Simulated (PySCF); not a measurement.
```xyz
12

Sc    -0.0429    -0.5982     0.1870
N     -0.9597    -1.4505    -1.2996
C     -0.4231    -1.4795    -2.6485
C     -2.2429    -2.1158    -1.1616
H     -0.2684    -2.5246    -3.0097
H     -1.1078    -0.9816    -3.3765
H      0.5557    -0.9577    -2.6927
H     -3.0217    -1.6512    -1.8130
H     -2.1822    -3.1940    -1.4455
H     -2.6024    -2.0615    -0.1128
Br     2.1340     0.4586    -0.3202
Br    -1.1797    -0.6886     2.3807
```

Charge 0, multiplicity 1.

Problem. Give the Mulliken and meta-Löwdin atomic charges from TPSSh-D3(BJ)/def2-TZVP // PBE-D3(BJ)/def2-SVP run with PySCF 2.14.0.

Solution. 
```csv
atom,Mulliken (e),meta-Löwdin (e)
Sc1,1.07,1.18
N2,-0.48,-0.40
C3,-0.25,-0.21
C4,-0.25,-0.21
H5,0.12,0.10
H6,0.12,0.10
H7,0.14,0.11
H8,0.12,0.10
H9,0.12,0.10
H10,0.14,0.11
Br11,-0.43,-0.49
Br12,-0.43,-0.49
```
